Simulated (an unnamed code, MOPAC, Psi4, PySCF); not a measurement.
Dimer F2 ··· Br- (SMILES FF and [Br-]) (charge -1) at R = 5.55 Å between the centres of mass, closest contact 5.19 Å (lowest of the rigid-body minima from ten starts at GFN2-xTB). Geometry in Å and degrees:

```
F
F 1 1.3965
Br 1 5.1863 2 118.14
```

Methods: SAPT0/jun-cc-pVDZ, frozen core (Psi4); wB97M-V/def2-TZVPD, counterpoise-corrected (Psi4); RHF/aug-cc-pVTZ, counterpoise-corrected (unnamed code); MP2/aug-cc-pVTZ = MP2 on RHF/aug-cc-pVTZ, cores with 3d frozen, counterpoise-corrected in the unnamed code; CCSD/aug-cc-pVTZ = CCSD on RHF/aug-cc-pVTZ, cores with 3d frozen, counterpoise-corrected in the unnamed code; CCSD(T)/aug-cc-pVTZ = CCSD(T) on RHF/aug-cc-pVTZ, cores with 3d frozen, counterpoise-corrected run with the unnamed code; RHF/aug-cc-pVQZ, counterpoise-corrected (unnamed code); MP2/aug-cc-pVQZ = unnamed code with MP2 on RHF/aug-cc-pVQZ, cores with 3d frozen, counterpoise-corrected; AM1, restricted, heats of formation (MOPAC); PM7, restricted, heats of formation (MOPAC); RKS-B3LYP/6-31G* = restricted B3LYP/6-31G*, spherical d, no counterpoise correction (PySCF); RKS-B3LYP/LANL2DZ = restricted B3LYP/LANL2DZ, with its core potentials past Ne, no counterpoise correction (PySCF); RHF/STO-3G = PySCF with restricted Hartree-Fock/STO-3G, no counterpoise correction; RKS-BP86/6-31G* = restricted BP86/6-31G*, spherical d, no counterpoise correction run with PySCF.

Q: What interaction energy does each level give?

A: 
| method | E_int / kcal/mol |
|---|---|
| RKS-B3LYP/LANL2DZ | -5.59 |
| RKS-B3LYP/6-31G* | -1.30 |
| wB97M-V/def2-TZVPD | -0.30 |
| MP2/aug-cc-pVQZ | -0.26 |
| CCSD(T)/aug-cc-pVTZ | -0.26 |
| MP2/aug-cc-pVTZ | -0.25 |
| PM7 | -0.25 |
| CCSD/aug-cc-pVTZ | -0.24 |
| RHF/aug-cc-pVQZ | -0.18 |
| RHF/aug-cc-pVTZ | -0.18 |
| SAPT0/jun-cc-pVDZ | -0.16 |
| RKS-BP86/6-31G* | -0.09 |
| AM1 | -0.08 |
| RHF/STO-3G | -0.04 |
